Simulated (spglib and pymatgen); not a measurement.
```yaml
crystal:
  lattice:
    - [0.00000, 5.33579, 5.33579]
    - [5.33579, 0.00000, 5.33579]
    - [5.33579, 5.33579, 0.00000]
  atoms:
    - { symbol: Cs, position: [0.25000, 0.25000, 0.25000] }
    - { symbol: Cs, position: [0.75000, 0.75000, 0.75000] }
    - { symbol: I, position: [0.00000, 0.00000, 0.00000] }
    - { symbol: Cl, position: [0.24025, 0.75975, 0.75975] }
    - { symbol: Cl, position: [0.75975, 0.24025, 0.24025] }
    - { symbol: Cl, position: [0.75975, 0.24025, 0.75975] }
    - { symbol: Cl, position: [0.24025, 0.75975, 0.24025] }
    - { symbol: Cl, position: [0.75975, 0.75975, 0.24025] }
    - { symbol: Cl, position: [0.24025, 0.24025, 0.75975] }
    - { symbol: F, position: [0.50000, 0.50000, 0.50000] }
```

Task: Compute the reciprocal basis b1, b2, b3 (a_i·b_j = 2π δ_ij).

Result: rows in 1/Å:
```
-0.5888   0.5888   0.5888
 0.5888  -0.5888   0.5888
 0.5888   0.5888  -0.5888
```

Zone volume 0.8164 Å⁻³.

Task: Reduce the Γ-centred 4×4×4 Monkhorst–Pack mesh by symmetry and time reversal: how many points are left?

Result: 8 of 64.

The structure is the DFT-relaxed one (GGA, GGA+U or r2SCAN) of Materials Project entry mp-989516. Worked out with spglib and pymatgen to 0.01 Å.
